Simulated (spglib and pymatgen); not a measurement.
This cell was written in a non-standard basis with a shifted origin.

```cif
data_Ga10Nd3Ni
_chemical_formula_sum 'Ga10 Nd3 Ni1'
_space_group_name_H-M_alt 'P 1'
_space_group_IT_number 1
_cell_length_a 15.17945
_cell_length_b 4.24008
_cell_length_c 15.76257
_cell_angle_alpha 90.000
_cell_angle_beta 164.367
_cell_angle_gamma 90.000
loop_
_space_group_symop_operation_xyz
  'x, y, z'
loop_
_atom_site_label
_atom_site_type_symbol
_atom_site_fract_x
_atom_site_fract_y
_atom_site_fract_z
_atom_site_occupancy
Ga1 Ga 0.90629 0.18623 0.75588 1
Ga2 Ga 0.66800 0.68623 0.75588 1
Ga3 Ga 0.06500 0.18623 0.75588 1
Ga4 Ga 0.83269 0.18623 0.25588 1
Ga5 Ga 0.82890 0.68623 0.75588 1
Ga6 Ga 0.66421 0.18623 0.25588 1
Ga7 Ga 0.43190 0.18623 0.75588 1
Ga8 Ga 0.16399 0.68623 0.75588 1
Ga9 Ga 0.59061 0.18623 0.75588 1
Ga10 Ga 0.33291 0.68623 0.75588 1
Nd1 Nd 0.99740 0.68623 0.25588 1
Nd2 Nd 0.49950 0.68623 0.25588 1
Nd3 Nd 0.24845 0.18623 0.25588 1
Ni1 Ni 0.74845 0.68623 0.25588 1
```

Determine the space group and list the independent atoms.

Orthorhombic, point group mmm, Pearson symbol oP14; the primitive cell holds 14 atoms. Sites, in one of the equivalent choices of origin:

Space group Pmmm (No. 47); a = 4.240 Å, b = 4.248 Å, c = 15.179 Å, α = 90.00°, β = 90.00°, γ = 90.00°

```tsv
atom	site	symmetry	x	y	z
Nd	1d	mmm	0.5000	0.0000	0.5000
Nd	2q	mm2	0.0000	0.0000	0.2490
Ga	2t	mm2	0.5000	0.5000	0.1835
Ga	2t	mm2	0.5000	0.5000	0.3422
Ga	2r	mm2	0.0000	0.5000	0.4196
Ga	2r	mm2	0.0000	0.5000	0.0845
Ga	2s	mm2	0.5000	0.0000	0.0842
Ni	1a	mmm	0.0000	0.0000	0.0000
```

Coordinates from mp-1104426 of the Materials Project (computed, not measured). (spglib and pymatgen; tolerance 0.01 Å.)
